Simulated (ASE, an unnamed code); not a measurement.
## Convergence of a linear-scaling basis for twisted blue phosphorene bilayer, 87.80° (52 atoms)

Aim: test how closely localised support functions follow the reference on twisted blue phosphorene bilayer, 87.80° (52 atoms), and at what cost. A setting counts as converged where the r.m.s. difference of forces stays under 1 % of the r.m.s. force.

Method: Kohn-Sham DFT, PBE+D4, PAW (set soft_2), plane waves, in the unnamed code.

## 1. Starting point

The cell holds 52 atoms: 52 P. Its edges and angles: a = 11.826 Å, b = 11.826 Å, c = 17.960 Å, α = 90.0°, β = 90.0°, γ = 120.0°. It derives from P (blue phosphorene). Blue phosphorene (a = 3.28 Å) under blue phosphorene (a = 3.28 Å), bilayer, commensurate cell of 13 unit cells a layer, twist 87.80 deg; facing planes 3.48 Å apart; 12 Å of vacuum; layers as built, displaced by a Gaussian of 0.01 Å. Regions: layer 1, 26 atoms (26 P); layer 2, 26 atoms (26 P). Vacuum lies along c.

Limits known from the start: Beside vacuum, support functions can miss their usual error bounds without a warning. Only the Γ point is sampled, in a cell whose shortest periodic width is 10 Å.

## 2. Plane-wave single point

The first run fixes the reference, at a cutoff of 420 eV.

File input.yaml:

```yaml
crystal:
  lattice:
    - [11.8262, 0.0, 0.0]
    - [-5.9131, 10.24179, 0.0]
    - [0.0, 0.0, 17.96]
  atoms:
    - { symbol: P, position: [0.1282, 0.17879, 0.40273] }
    - { symbol: P, position: [0.1777, 0.05066, 0.33442] }
    - { symbol: P, position: [0.20339, 0.48531, 0.40186] }
    - { symbol: P, position: [0.25737, 0.35906, 0.33379] }
    - { symbol: P, position: [0.28339, 0.79625, 0.40364] }
    - { symbol: P, position: [0.33328, 0.66571, 0.33325] }
    - { symbol: P, position: [0.36018, 0.10191, 0.40239] }
    - { symbol: P, position: [0.41078, 0.97433, 0.33421] }
    - { symbol: P, position: [0.43723, 0.41127, 0.40327] }
    - { symbol: P, position: [0.48865, 0.28275, 0.33397] }
    - { symbol: P, position: [0.51197, 0.71702, 0.40284] }
    - { symbol: P, position: [0.56441, 0.59031, 0.33354] }
    - { symbol: P, position: [0.59045, 0.0273, 0.40198] }
    - { symbol: P, position: [0.64048, 0.89594, 0.3339] }
    - { symbol: P, position: [0.66647, 0.33379, 0.40273] }
    - { symbol: P, position: [0.71935, 0.20529, 0.33429] }
    - { symbol: P, position: [0.74396, 0.64088, 0.40311] }
    - { symbol: P, position: [0.79505, 0.51272, 0.33472] }
    - { symbol: P, position: [0.822, 0.95048, 0.40323] }
    - { symbol: P, position: [0.87076, 0.82008, 0.33336] }
    - { symbol: P, position: [0.89701, 0.25591, 0.40267] }
    - { symbol: P, position: [0.94974, 0.12906, 0.33239] }
    - { symbol: P, position: [0.97396, 0.56327, 0.40408] }
    - { symbol: P, position: [0.02584, 0.4366, 0.33404] }
    - { symbol: P, position: [0.05097, 0.87252, 0.40279] }
    - { symbol: P, position: [0.10235, 0.74383, 0.33359] }
    - { symbol: P, position: [0.25539, 0.89714, 0.66517] }
    - { symbol: P, position: [0.20537, 0.71825, 0.59726] }
    - { symbol: P, position: [0.33307, 0.66698, 0.66614] }
    - { symbol: P, position: [0.28106, 0.4863, 0.59698] }
    - { symbol: P, position: [0.56338, 0.9749, 0.66567] }
    - { symbol: P, position: [0.51235, 0.79428, 0.59718] }
    - { symbol: P, position: [0.17974, 0.12775, 0.66585] }
    - { symbol: P, position: [0.12993, 0.94964, 0.59684] }
    - { symbol: P, position: [0.41035, 0.43584, 0.66607] }
    - { symbol: P, position: [0.35903, 0.25757, 0.59635] }
    - { symbol: P, position: [0.64046, 0.7446, 0.66551] }
    - { symbol: P, position: [0.58965, 0.56466, 0.59725] }
    - { symbol: P, position: [0.87027, 0.05063, 0.66625] }
    - { symbol: P, position: [0.82113, 0.87196, 0.59636] }
    - { symbol: P, position: [0.48713, 0.2048, 0.66697] }
    - { symbol: P, position: [0.43643, 0.02527, 0.59606] }
    - { symbol: P, position: [0.7171, 0.51298, 0.66677] }
    - { symbol: P, position: [0.6657, 0.33348, 0.59737] }
    - { symbol: P, position: [0.94969, 0.82094, 0.66598] }
    - { symbol: P, position: [0.89665, 0.63851, 0.59623] }
    - { symbol: P, position: [0.79566, 0.28267, 0.66573] }
    - { symbol: P, position: [0.74365, 0.10278, 0.59798] }
    - { symbol: P, position: [0.02669, 0.59098, 0.66496] }
    - { symbol: P, position: [0.97387, 0.4102, 0.59704] }
    - { symbol: P, position: [0.10214, 0.3598, 0.66577] }
    - { symbol: P, position: [0.05225, 0.17991, 0.59704] }
kpoints:
  mp_grid: { grid: [1, 1, 1] }
hamiltonian:
  xc: pbe
  dispersion: d4
scf:
  occupations: { method: fixed }
output:
  forces: true
  populations: true
  dos:
    method: { smearing: { sigma: 0.1 } }
    de: 0.1
    projected:
      site_lists:
        P: [P]
        layer_1: [0, 1, 2, 3, 4, 5, 6, 7, 8, 9, 10, 11, 12, 13, 14, 15, 16, 17, 18, 19, 20, 21, 22, 23, 24, 25]
        layer_2: [26, 27, 28, 29, 30, 31, 32, 33, 34, 35, 36, 37, 38, 39, 40, 41, 42, 43, 44, 45, 46, 47, 48, 49, 50, 51]
  eigenvalues: true
  write_density: true
  write_potential: true
  volumetric_format: npy
```

On the command line:

```console
dft run input.yaml --threads 8 --pin off --max-ram 15872MiB --backend cpu --events-out ev --progress --plain --runs-dir out
```

Numbers of over 12 decimals in the logs are rounded to 6 here.

The log of the run:

```text
Engine: dft, aarch64-unknown-linux-gnu
Pseudopotentials: kind: paw
Pseudopotential: P, paw, valence charge 5, recommended cutoff 420 eV (normal), P.paw
Functional definition: PBE
  parameter kappa = 0.804
  parameter beta = 0.066725
  exchange = pbe_x(kappa = kappa, mu = beta*pi^2/3)
  correlation = pbe_c(beta = beta)
Crystal: 52 atoms, lattice volume = 2175.341 Å³
Basis set: ecut = 420 eV, 42517 PW (Γ), exchange–correlation on 160×160×250 points (8 copies of the dense FFT grid, shifted against one another)
Bands: 182, of which v1, the nominal top of the filled ones, is band 130 counted from 1 (129 counted from 0)
Symmetry: 1 space group operations
Space group: P1 (ITA 1), of the structure as read, at distance tolerance 1.3e-4 Å
k-points: 1
Non-local potential: P, projectors of the file, l = 0: 2, l = 1: 2, l = 2: 2
PAW form: soft (Blöchl's): semilocal exchange-correlation on the pseudo side does not see the compensation charge
PAW one-centre angular grid: P, 110 points (default); XC on 64 Gauss nodes
Initial density: superposition of atomic densities (neutral atoms: chi_scale 0, normalization atom), corrected by the library's trained network
Initial wavefunctions: pseudopotential atomic-orbital guess
Functional: x = pbe(κ = 0.804, μ = 0.219515), c = pbe(β = 0.066725)
SCF iter   1: F=—  HF=-39308.880572 eV  |F-HF|=—  |Δ(HF+E_count)|=         —  Δρ=1.86e-3  dr2=3.68e-1  ethr=1.77e-3  ⟨swp⟩=8.0  Hψ=810  notcnv=0  defer=46
preconditioner: auto → Resta (q_TF=auto, 1.915 Å⁻¹)  ε∞=3.1  [insulator: Δε(μ)=2.004 eV  Ē_g=8.873 eV  n_scr=262 (ndim 8)  ℏωp=12.8 eV  f_vac=0.448  ε∞_Penn≈3.1  vacuum switching on, ρ_ref=5.7e-3 e/Å³]
SCF iter   2: F=—  HF=-39308.843832 eV  |F-HF|=—  |Δ(HF+E_count)|=   3.67e-2  Δρ=1.30e-3  dr2=7.94e-2  ethr=1.42e-4  ⟨swp⟩=3.0  Hψ=305  notcnv=0  defer=50
SCF iter   3: F=—  HF=-39308.835710 eV  |F-HF|=—  |Δ(HF+E_count)|=   8.12e-3  Δρ=6.11e-4  dr2=1.81e-2  ethr=3.05e-5  ⟨swp⟩=3.0  Hψ=222  notcnv=0  defer=50
SCF iter   4: F=—  HF=-39308.834801 eV  |F-HF|=—  |Δ(HF+E_count)|=   9.09e-4  Δρ=2.28e-4  dr2=2.42e-3  ethr=6.96e-6  ⟨swp⟩=3.0  Hψ=277  notcnv=0  defer=50
SCF iter   5: F=—  HF=-39308.834964 eV  |F-HF|=—  |Δ(HF+E_count)|=   1.63e-4  Δρ=5.78e-5  dr2=2.54e-4  ethr=9.29e-7  ⟨swp⟩=3.0  Hψ=324  notcnv=0  defer=50
SCF iter   6: F=—  HF=-39308.835012 eV  |F-HF|=—  |Δ(HF+E_count)|=   4.78e-5  Δρ=1.95e-5  dr2=3.48e-5  ethr=9.78e-8  ⟨swp⟩=2.0  Hψ=218  notcnv=0  defer=48
SCF iter   7: F=—  HF=-39308.835136 eV  |F-HF|=—  |Δ(HF+E_count)|=   1.24e-4  Δρ=5.75e-6  dr2=1.21e-6  ethr=1.34e-8  ⟨swp⟩=2.0  Hψ=260  notcnv=0  defer=46
SCF iter   8: F=—  HF=-39308.835136 eV  |F-HF|=—  |Δ(HF+E_count)|=   2.75e-7  Δρ=2.32e-6  dr2=2.70e-7  ethr=4.65e-10  ⟨swp⟩=3.0  Hψ=362  notcnv=0  defer=46
SCF iter   9: F=-39308.835136 eV  HF=-39308.835136 eV  |F-HF|=9.44e-9  |Δ(HF+E_count)|=   3.54e-8  Δρ=5.98e-7  dr2=2.29e-8  ethr=3.85e-11  ⟨swp⟩=28.0  Hψ=2084  notcnv=0
SCF 1 converged in 9 iterations: F = -39308.835136 eV  dr2 = 2.29e-8
  greatest PAW one-centre occupation: 0.819 electrons in one spin orbital (limit 2), on the P atom at site 4 (counted from 0), in its partial waves of l = 0
WARN: The output density's exchange-correlation potential varies sharply where the density is thin. Do not read a vacuum level from v_tot or v_xc, or from such a field of the output density. On a cell that repeats whose density bears no net charge and no dipole along the vacuum's axis use v_es (v_loc + v_h of the components); [...]
SCF converged after 9 iterations
Free energy (F): -39308.835136 eV
Harris-Foulkes:  -39308.835136 eV  (|F-HF|=9.44e-9)
Internal energy: -39308.835136 eV  (E = F + TS)
E sigma→0 (E₀):  -39308.835136 eV
Fermi energy:    -0.083803 eV
--- Per-component energies (eV) ---
  E_band       = -1493.957973
  E_kinetic    = 3606.144875
  E_local      = -45161.068106  (includes V_loc(G=0)·N_el)
  E_nonlocal   = 1764.338104
  E_hartree    = 20904.558065
  E_xc         = -3169.008319
  E_vxc        = -3121.086082  (∫ρ·V_xc dr)
  E_paw        = -29604.844487  (= ΣΔE_a)
  E_vpaw       = -391.419631  (= ΣTr[D̂ρ^β])
  E_aug_tail   = 0.000170  (compensation charges beyond the density's cutoff)
  E_ewald      = 12365.753716
  E_disp       = -14.709156  (pairwise vdW)
  E_smearing   = -0.000000  (= −TS)
  E_closure    = -0.000000  (closes the sum)
  Σ components = -39308.835136   (vs F -39308.835136, Δ=0.00e0)
--- Forces (eV/Å), atoms counted from 1 ---
  atom   1  P     -0.07788482     0.14776693     0.03173710
  atom   2  P      0.29041356     0.06065129    -0.20416634
  atom   3  P      0.09783879     0.16020922     0.19957796
  atom   4  P      0.05255391    -0.10413860    -0.02930641
  atom   5  P     -0.00092333    -0.16104023    -0.18974546
  atom   6  P     -0.13970023     0.10769906     0.12219641
  atom   7  P     -0.23879604     0.09116551     0.13891617
  atom   8  P     -0.02576932    -0.03154879    -0.31620799
  atom   9  P     -0.05209780    -0.02102416     0.02074292
  atom  10  P     -0.18111644    -0.05233835    -0.11918123
  atom  11  P      0.07445944    -0.05702424     0.05611078
  atom  12  P      0.10124003    -0.03783481     0.00200043
  atom  13  P      0.08329208    -0.24395722     0.28811895
  atom  14  P      0.02354587     0.16984957     0.05821635
[...]
atom  51  P      0.07315409    -0.12658479     0.13134947
  atom  52  P     -0.24366138    -0.08768081     0.07433776
  max |Σ_I F_I| component: 1.64e-5 eV/Å
--- Band table (eV) ---
  k-point 0: bands = ["-14.6929", "-14.6387", "-13.5161", "-13.5029", [... 166 levels ...], "3.6075", "3.6198", "4.1149", "4.1460", "4.1592", "4.2224", "4.2451", "4.2727", "4.2993", "4.3084", "4.3272", "4.3381"]
--- Löwdin populations: 52 sites ---
  site symbol       q [e]
     0      P      4.9179
     1      P      4.9158
     2      P      4.9182
[...]
51      P      4.9229
  spilling = 0.016423 (of n_electrons = 260.000000)
```

Run time: 8.6 s. Hardware: 8 threads of Arm Neoverse V1, shared host; peak memory 1.7 GiB.

Reading the cycles: dr2 is the Hartree energy of the density residual (eV), the measure of convergence; HF is the Harris–Foulkes estimate of the energy, which meets the free energy F at convergence.

The program notes that the exchange-correlation potential is rough where the density is thin.

The run gave:

```yaml
free_energy: -39308.8351 eV
free_energy_per_atom: -755.9391 eV/atom
scf_cycles: 9
r_m_s_force_component: 0.1366 eV/Å
longest_force: 0.3866 eV/Å
fermi_energy: -0.0838 eV
spacing_of_highest_filled_and_lowest_empty_level: 2.013 eV
potential_in_mid_vacuum_over_the_fermi_level: 5.768 eV
potential_4p5_a_over_the_upper_face: 5.768 eV
potential_4p5_a_under_the_lower_face: 5.768 eV
spilling_of_the_projection: 0.01642
```

Length of the force by element:

```csv
element,coordination,atoms,mean length of the force (eV/Å),spread,least,most
P,all,52,0.223,0.0784,0.0599,0.387
```

The mean of these charges, 0.082 e, is only the charge that the projection spills.

Löwdin charges by element (they lack the spilled electrons, 0.082 e an atom on average):

```csv
element,coordination,atoms,mean charge (e),spread,least,most
P,all,52,0.0821,0.0033,0.0744,0.0881
```

By region:

```csv
region,atoms,mean length of the force (eV/Å)
layer 1,26,0.221
layer 2,26,0.225
```

States in the cell by windows of 1 eV, zero at the Fermi level; the larger projections on atomic orbitals stand beside the total:

```csv
from (eV),to (eV),total,P p,layer 1,layer 2,P s
-14,-13,24.0,6.9,12.0,12.0,17.0
-13,-12,0.0,0.0,0.0,0.0,0.0
-12,-11,24.0,6.6,11.9,11.9,17.2
-11,-10,0.0,0.0,0.0,0.0,0.0
-10,-9,24.0,10.0,11.8,11.8,13.7
-9,-8,0.0,0.0,0.0,0.0,0.0
-8,-7,4.1,1.6,2.0,2.0,2.4
-7,-6,23.9,6.6,11.8,11.8,17.0
-6,-5,0.0,0.0,0.0,0.0,0.0
-5,-4,48.0,43.4,23.5,23.5,3.5
-4,-3,18.1,15.3,8.9,8.9,2.5
-3,-2,30.4,27.7,14.7,14.7,1.7
-2,-1,27.3,21.7,13.5,13.5,5.3
-1,0,30.7,26.3,15.0,15.0,3.6
0,1,1.5,1.2,0.8,0.7,0.3
1,2,5.0,3.8,2.3,2.3,0.8
2,3,43.0,35.9,19.3,19.4,2.8
3,4,36.0,24.9,14.7,14.7,4.5
```

With fixed occupations the program's Fermi level is the highest filled level; weight inside the gap is the broadening of levels at its edges.

Between -15 and -14 eV lie 4 more states.

The levels nearest the highest filled one (over half full), pooled over k-points and spins:

```csv
level less the highest filled one (eV),occupation
-0.0883,2
-0.0701,2
-0.0515,2
-0.0422,2
-0.0334,2
0,2
2.01,0
2.04,0
2.06,0
2.07,0
2.07,0
2.08,0
```

Planar average of the electrostatic potential energy along the normal, with the Fermi level as zero, after a running mean with a triangular window 4 Å wide at its base:

```csv
height (Å),potential energy (eV)
0.0,5.77
0.6,5.77
1.0,5.77
1.6,5.77
2.0,5.76
2.6,5.73
3.0,5.65
3.6,5.17
4.0,4.16
4.6,1.79
5.0,-0.64
5.6,-4.43
6.2,-7.18
6.6,-7.80
7.2,-6.77
7.6,-4.60
8.2,-1.16
8.6,0.47
9.2,0.74
9.6,-0.50
10.2,-3.74
10.6,-6.19
11.2,-7.76
11.6,-7.52
12.2,-5.28
12.8,-1.54
13.2,1.07
13.8,3.69
14.2,4.92
14.8,5.59
15.2,5.71
15.8,5.76
16.2,5.77
16.8,5.77
17.2,5.77
17.8,5.77
```

Valence density in the ca plane at fractional y = 0.025, with atoms of P within 0.2 Å of it. It is the smooth field of the valence electrons, not physical close to the nuclei.

Values in e/Å³, 13 rows by 16 columns, each cell a mean:
```
0.00 0.00 0.00 0.01 0.07 0.22 0.20 0.06 0.03 0.12 0.26 0.13 0.01 0.00 0.00 0.00
0.00 0.00 0.00 0.01 0.10 0.44 0.60 0.17 0.03 0.21 0.50 0.45 0.03 0.00 0.00 0.00
0.00 0.00 0.00 0.00 0.04 0.19 0.32 0.11 0.04 0.24 0.53 0.30 0.02 0.00 0.00 0.00
0.00 0.00 0.00 0.00 0.05 0.15 0.14 0.05 0.10 0.45 0.33 0.07 0.01 0.00 0.00 0.00
0.00 0.00 0.00 0.00 0.04 0.29 0.50 0.23 0.07 0.39 0.63 0.25 0.02 0.00 0.00 0.00
0.00 0.00 0.00 0.00 0.04 0.34 0.47 0.35 0.04 0.23 0.60 0.37 0.02 0.00 0.00 0.00
0.00 0.00 0.00 0.01 0.18 0.57 0.43 0.10 0.17 0.55 0.50 0.12 0.01 0.00 0.00 0.00
0.00 0.00 0.00 0.01 0.27 0.66 0.37 0.07 0.25 0.46 0.38 0.05 0.00 0.00 0.00 0.00
0.00 0.00 0.00 0.01 0.08 0.37 0.54 0.16 0.07 0.27 0.24 0.07 0.01 0.00 0.00 0.00
0.00 0.00 0.00 0.01 0.10 0.36 0.36 0.10 0.04 0.15 0.16 0.06 0.01 0.00 0.00 0.00
0.00 0.00 0.00 0.01 0.35 0.51 0.30 0.04 0.11 0.52 0.43 0.10 0.01 0.00 0.00 0.00
0.00 0.00 0.00 0.01 0.22 0.49 0.24 0.04 0.07 0.36 0.41 0.13 0.01 0.00 0.00 0.00
0.00 0.00 0.00 0.00 0.04 0.11 0.09 0.03 0.03 0.08 0.11 0.05 0.01 0.00 0.00 0.00
```
Columns run along c (18.0 Å), rows up along a (11.8 Å). Atoms in or near the plane, at fractional coordinates: P at (0.40, 0.59), P at (0.60, 0.44).

Electrostatic potential energy in the ca plane at fractional y = 0.025, with atoms of P within 0.2 Å of it. With pseudopotentials it is smooth inside the atoms' cores, unlike the true potential.

Ten even steps from '0' (-35 eV) to '9' (6 eV), each cell a mean:
```
99999999999999888899999999998889999999999999
99999999999998878788999999886568999999999999
99999999999998776557999999850005999999999999
99999999999999876347999999850004899999999999
99999999999999988678999999873237999999999999
99999999999999988889999998777789999999999999
99999999999999888899999986457899999999999999
99999999999999888778999986567889999999999999
99999999999999873014899998775358999999999999
99999999999999860001799999861016999999999999
99999999999999872003899999873137999999999999
99999999999998776557999986566678999999999999
99999999999985115889999950005899999999999999
99999999999983004789999840004899999999999999
99999999999986336778999972026899999999999999
99999999999998876457999987778899999999999999
99999999999999986447999999988889999999999999
99999999999998887778999999888899999999999999
99999999999985225889999987678899999999999999
99999999999971002799999985357889999999999999
99999999999982003799999986457789999999999999
99999999999997447899999998777789999999999999
99999999999999888999999999988899999999999999
99999999999999999999999999999999999999999999
```
Columns run along c (18.0 Å; values clipped at the 3rd and 97th percentile), rows up along a (11.8 Å). Atoms in or near the plane, at fractional coordinates: P at (0.40, 0.59), P at (0.60, 0.44).

Löwdin charges run from +0.07 to +0.09 e, about a mean that is the spilled charge alone. The largest share in the top eV of filled states is P p (88 % of the projected weight), and in the lowest eV of empty states P p (92 % of the projected weight). The potential stands 5.77 eV above the highest filled level over the upper face and 5.77 eV under the lower one, a reading of the ionisation potential at this level on the run's k-points.

## 3. Structure statistics

These statistics describe the geometry on which the runs were made.

Normalised to the volume that the atoms fill. Pair distribution function in bins of 0.2 Å:

```csv
r (Å),total
2.20,4.33
2.40,0.00
2.60,0.00
2.80,0.00
3.00,0.00
3.20,3.88
3.40,0.28
3.60,0.13
3.80,0.12
4.00,1.52
4.20,0.19
4.40,0.09
4.60,0.03
4.80,0.37
5.00,0.26
5.20,2.02
5.40,0.29
5.60,1.48
5.80,0.33
6.00,0.39
6.20,0.27
6.40,0.26
6.60,1.45
6.80,0.26
7.00,1.13
7.20,0.43
7.40,0.14
7.60,0.73
```

Bonds by pair of elements; cutoffs follow the first minimum of g(r), held within bounds set by covalent radii, and pairs that aren't listed don't count as bonded:

```csv
pair A-B,cutoff (Å),bonds,mean length (Å),spread (Å),shortest (Å),B about A,A about B
P-P,2.68,78,2.26,0.013,2.24,3,3
```

How many atoms have how many bonded neighbours:

```csv
element,mean,3
P,3,52
```

Bond angles (no mean is given where the spread exceeds 20°):

```csv
angle,count,mean (°),spread (°)
P-P-P,156,92.9,0.5
```

By these cutoffs all P atoms have 3 bonded neighbours. The P-P-P angle averages 93° with a spread of 0.5°.

(Part 1 of 2 ends here.)

[Logs are printed without paths, hosts, clocks, repeated set-up lines and the standing remarks that a program may print on its own settings, such as how far it seeks lower states.]

[Hosts, paths, dates, database ids (printed as entryN), source tags and the programs' standing remarks are cut or masked in the printed files.]
